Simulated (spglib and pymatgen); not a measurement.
InGa(CuTe₂)₂ in I-4

Space group I-4 (No. 82); a = b = 6.1698 Å, c = 12.2887 Å, α = β = γ = 90.00°

```tsv
atom	site	symmetry	x	y	z
In	2b	-4..	0.0000	0.0000	0.5000
Ga	2c	-4..	0.0000	0.5000	0.2500
Cu	2d	-4..	0.5000	0.0000	0.2500
Cu	2a	-4..	0.0000	0.0000	0.0000
Te	8g	1	0.2725	0.2625	0.3700
```

Q: Expand the sites to the full conventional cell.

A: 16 atoms, in fractional coordinates:

```json
[
 {"atom": "In", "x": "0.0000", "y": "0.0000", "z": "0.5000"},
 {"atom": "In", "x": "0.5000", "y": "0.5000", "z": "0.0000"},
 {"atom": "Ga", "x": "0.0000", "y": "0.5000", "z": "0.2500"},
 {"atom": "Ga", "x": "0.5000", "y": "0.0000", "z": "0.7500"},
 {"atom": "Cu", "x": "0.0000", "y": "0.5000", "z": "0.7500"},
 {"atom": "Cu", "x": "0.5000", "y": "0.0000", "z": "0.2500"},
 {"atom": "Cu", "x": "0.0000", "y": "0.0000", "z": "0.0000"},
 {"atom": "Cu", "x": "0.5000", "y": "0.5000", "z": "0.5000"},
 {"atom": "Te", "x": "0.2275", "y": "0.2375", "z": "0.8700"},
 {"atom": "Te", "x": "0.2375", "y": "0.7725", "z": "0.1300"},
 {"atom": "Te", "x": "0.2625", "y": "0.7275", "z": "0.6300"},
 {"atom": "Te", "x": "0.2725", "y": "0.2625", "z": "0.3700"},
 {"atom": "Te", "x": "0.7275", "y": "0.7375", "z": "0.3700"},
 {"atom": "Te", "x": "0.7375", "y": "0.2725", "z": "0.6300"},
 {"atom": "Te", "x": "0.7625", "y": "0.2275", "z": "0.1300"},
 {"atom": "Te", "x": "0.7725", "y": "0.7625", "z": "0.8700"}
]
```

Structure: Materials Project mp-1224050, relaxed with DFT. Worked out with spglib and pymatgen to 0.01 Å.
